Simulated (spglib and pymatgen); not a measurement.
## K3NiO2: one structure

Data:

```
K3NiO2
1.0
    6.11345     0.00000     0.00000
    0.00000     6.11345     0.00000
    0.00000     0.00000     7.04111
K Ni O
6 2 4
Cartesian
  0.00000   3.05673   1.76028
  0.00000   3.05673   5.28083
  3.05673   0.00000   1.76028
  3.05673   0.00000   5.28083
  0.00000   0.00000   3.52055
  3.05673   3.05673   0.00000
  3.05673   3.05673   3.52055
  0.00000   0.00000   0.00000
  4.32612   4.32612   3.52055
  1.78733   1.78733   3.52055
  4.84405   1.26940   0.00000
  1.26940   4.84405   0.00000
```

### Question
Reduce this cell to its standard setting and name the space group.

### Answer
Tetragonal, point group 4/mmm, Pearson symbol tP12; the primitive cell holds 12 atoms. Sites, in one of the equivalent choices of origin:

Space group P4₂/mnm (No. 136); a = b = 6.113 Å, c = 7.041 Å, α = β = γ = 90.00°

```tsv
atom	site	symmetry	x	y	z
K	4d	-4..	0.0000	0.5000	0.2500
K	2b	m.mm	0.0000	0.0000	0.5000
Ni	2a	m.mm	0.0000	0.0000	0.0000
O	4g	m.2m	0.2924	0.2924	0.5000
```

Structure: Materials Project mp-1102898, relaxed with DFT. (spglib and pymatgen; tolerance 0.01 Å.)
